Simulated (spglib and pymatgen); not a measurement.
Simulated powder pattern, Cu Kα1, λ = 1.54056 Å (kinematic, ideal powder, no thermal factors, no anomalous dispersion; the 14 strongest lines at most, above 1 %, up to 2θ = 90°):

```csv
2θ (°),I/Imax (%)
21.51,65
30.61,100
37.72,42
43.84,22
49.33,50
54.41,27
63.73,10.0
68.10,28
72.34,20
76.49,13
80.56,2.4
84.59,8.6
88.59,18
```

Problem. To which candidate does the pattern belong?
A. La(BC)2, P4/mbm (No. 127), a = b = 5.3906 Å, c = 3.9903 Å, α = β = γ = 90.00°
B. LaGdB12, P4/mmm (No. 123), a = b = 4.1271 Å, c = 8.2543 Å, α = β = γ = 90.00°
C. LaNi3B, Imma (No. 74), a = 4.9093 Å, b = 7.0829 Å, c = 8.2234 Å, α = β = γ = 90.00°
D. LaB2Rh3, P6/mmm (No. 191), a = b = 5.4762 Å, c = 3.1561 Å, α = β = 90.00°, γ = 120.00°

Solution. B, LaGdB12, P4/mmm (No. 123), a = b = 4.1271 Å, c = 8.2543 Å, α = β = γ = 90.00°

Other candidates: La(BC)2, DFT-relaxed, Materials Project mp-10852; LaB2Rh3, DFT-relaxed, Materials Project mp-3465; LaNi3B, DFT-relaxed, Materials Project mp-1205795.

Structure: Materials Project mp-1222806, relaxed with DFT. (spglib and pymatgen; tolerance 0.01 Å.)
